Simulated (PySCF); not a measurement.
Gas-phase reaction: O2 + 4 BCl + 2 BH3 → 2 BCl2OH + 4 BH

Energies from PySCF (xtb for GFN2), thermal terms from the rigid-rotor harmonic-oscillator model, ideal gas at 1 bar. † marks an energy on the PBE0/def2-TZVP geometry and frequencies; other levels use their own. CCSD(T) freezes the core. 6-31G* has spherical d functions here. Open shells (unrestricted): O2 (multiplicity 3); the rest are closed-shell singlets. GFN2 has no spin-polarisation term. BCl2OH: computed as isolated molecules; such fragments, hydroxides, amides, oligomers or adducts are transient or little studied in the gas. CCSD(T) isn't extrapolated to the basis-set limit.

GFN2-xTB gives ΔH°(298 K) = -220 kJ.

What do CCSD(T)/def2-TZVPP†, HF/6-31G*, PBE/def2-SVP give?

CCSD(T)/def2-TZVPP†: -366 kJ; HF/6-31G*: -301 kJ; PBE/def2-SVP: -285 kJ. For scale, ΔH°(298 K) is -220 kJ at this level, -340 kJ at ωB97M-V/def2-TZVP†, and runs from -382 to -220 kJ over the 20 levels computed († marks an energy on the PBE0/def2-TZVP geometry).
